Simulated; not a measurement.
Seven cases of atomisation energy of first-row species (electronic energies, kcal/mol); geometries: B3LYP-D3(BJ)/def2-TZVP. The cases were drawn at random from those of this class that have a high level and all functionals, leaving out states under which another spin lies or may lie. Left out are anions, K, Ca, elements past Kr, ionisation of Li, Na and Mg, pi-pi* triplets of linear molecules and other triplets made from a closed-shell parent. Runs that doubt their state, and full CI more than 15 mEh from coupled cluster, are set aside; a case stays where another high level and all functionals remain. AFQMC serves as high level only in triple zeta or larger, with a steady walk, a bar under 0.8 kcal/mol and agreement with other high levels or trials where they ran; where none ran, an unstable determinant or (outside 3d species) a high T1 diagnostic also bars it, so strongly correlated cases are thinned. No case was kept or dropped by the size of a functional's miss. High levels with a bar over 0.5 kcal/mol are left out too, and the seventh case lies inside the range of the six. Affinities count positive where energy is released, gaps as the second state minus the first. r2SCAN is by the program in def2-TZVPD. High levels: P = CCSD(T)/CBS(cc-pVTZ,cc-pVQZ) + [CCSDT(Q) - CCSD(T)]/cc-pVDZ + core + X2C; Q = CCSD(T)/CBS(cc-pVTZ,cc-pVQZ) + [CCSDT(Q) - CCSD(T)]/cc-pVTZ + core + X2C; R = CCSD(T)/CBS(def2-TZVPP,def2-QZVPP) + [CCSDT(Q) - CCSD(T)]/def2-QZVPP + [FCI - CCSDT(Q)]/def2-SVP. Open shells are spin-unrestricted; no spin-orbit coupling. Cores are frozen in correlated methods. Rows without X2C or -DK are non-relativistic. CBS(X,Y): correlation extrapolated as X^-3, Hartree-Fock from the larger set. A bracket is a step between two methods taken in the basis named. The functionals are non-relativistic, so their misses hold any scalar relativity. 'core' is core correlation in cc-pwCVTZ, 'X2C' scalar relativity in cc-pVTZ-DK, both at CCSD(T). Full CI freezes restricted core orbitals, also for open shells; the composite that ends in it estimates full CI at the basis-set limit. For partners of very few electrons the exact lower level stands in for a higher one. The restricted determinant of Be ([Be], singlet) is unstable towards broken spin symmetry in at least one set run. The UHF reference of C2H4N ([CH]=NC, doublet) is spin-contaminated (<S^2> up to 0.07 over the pure value in the sets run). The spin of BeF ([Be][F], doublet) was assumed, and the state is the lowest solution found for it.

```csv
case,r2SCAN,level,high level
C3H8O (SMILES CC(C)O),1106.0,P,1110.8
"BeF (SMILES [Be][F], doublet)",142.7,R,135.7
"C2H4N (SMILES N(=[CH])C, doublet)",628.4,P,627.2
"H2BO3 (SMILES [O]B(O)O, doublet)",608.5,P,605.3
B2H6 (SMILES B.B),612.5,Q,607.3
C3H6O (SMILES CC(=O)C),979.8,P,980.4
"CF3 (SMILES [C](F)(F)F, doublet)",354.1,P,withheld
```

Problem. Fit a straight line from r2SCAN to the high level over the first six rows by least squares, predict the seventh, and compare with the calculation.

Solution. Means: r2SCAN 679.65, high level 677.78. Sxx = 572378, Sxy = 579001, slope 1.0116, intercept -9.75 kcal/mol; residual standard deviation 1.8 kcal/mol. Seventh row: 1.0116·(354.1) -9.75 = 348.5 kcal/mol. The calculation gave 345.7 kcal/mol: the line differs from it by +2.8, r2SCAN itself by +8.4.
